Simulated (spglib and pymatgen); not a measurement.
# Mg2VBiO6 structure problem

Consider the following.

```yaml
crystal:
  lattice:
    - [4.00734, -6.30811, 0.00000]
    - [4.00734, 6.30811, 0.00000]
    - [0.00000, 0.00000, 5.52008]
  atoms:
    - { symbol: Mg, position: [0.39835, 0.21751, 0.25000] }
    - { symbol: Mg, position: [0.60165, 0.78249, 0.75000] }
    - { symbol: Mg, position: [0.21751, 0.39835, 0.75000] }
    - { symbol: Mg, position: [0.78249, 0.60165, 0.25000] }
    - { symbol: V, position: [0.30130, 0.69870, 0.25000] }
    - { symbol: V, position: [0.69870, 0.30130, 0.75000] }
    - { symbol: Bi, position: [0.08950, 0.91050, 0.75000] }
    - { symbol: Bi, position: [0.91050, 0.08950, 0.25000] }
    - { symbol: O, position: [0.39782, 0.95188, 0.25000] }
    - { symbol: O, position: [0.60218, 0.04812, 0.75000] }
    - { symbol: O, position: [0.95188, 0.39782, 0.75000] }
    - { symbol: O, position: [0.04812, 0.60218, 0.25000] }
    - { symbol: O, position: [0.61778, 0.38222, 0.48937] }
    - { symbol: O, position: [0.38222, 0.61778, 0.51063] }
    - { symbol: O, position: [0.38222, 0.61778, 0.98937] }
    - { symbol: O, position: [0.61778, 0.38222, 0.01063] }
    - { symbol: O, position: [0.17145, 0.17145, 0.00000] }
    - { symbol: O, position: [0.82855, 0.82855, 0.00000] }
    - { symbol: O, position: [0.82855, 0.82855, 0.50000] }
    - { symbol: O, position: [0.17145, 0.17145, 0.50000] }
```

Reduce this cell to its standard setting and name the space group.

Orthorhombic, point group mmm, Pearson symbol oS40; the primitive cell holds 20 atoms. Sites, in one of the equivalent choices of origin:

Space group Cmcm (No. 63); a = 8.015 Å, b = 12.616 Å, c = 5.520 Å, α = β = γ = 90.00°

```tsv
atom	site	symmetry	x	y	z
Mg	8g	..m	0.1921	0.4096	0.2500
V	4c	m2m	0.0000	0.6987	0.2500
Bi	4c	m2m	0.0000	0.0895	0.2500
O	8g	..m	0.3252	0.2770	0.2500
O	8f	m..	0.0000	0.3822	0.0106
O	8e	2..	0.1714	0.0000	0.0000
```

The structure is the DFT-relaxed one (GGA, GGA+U or r2SCAN) of Materials Project entry mp-23111. Analysis: spglib and pymatgen, 0.01 Å.
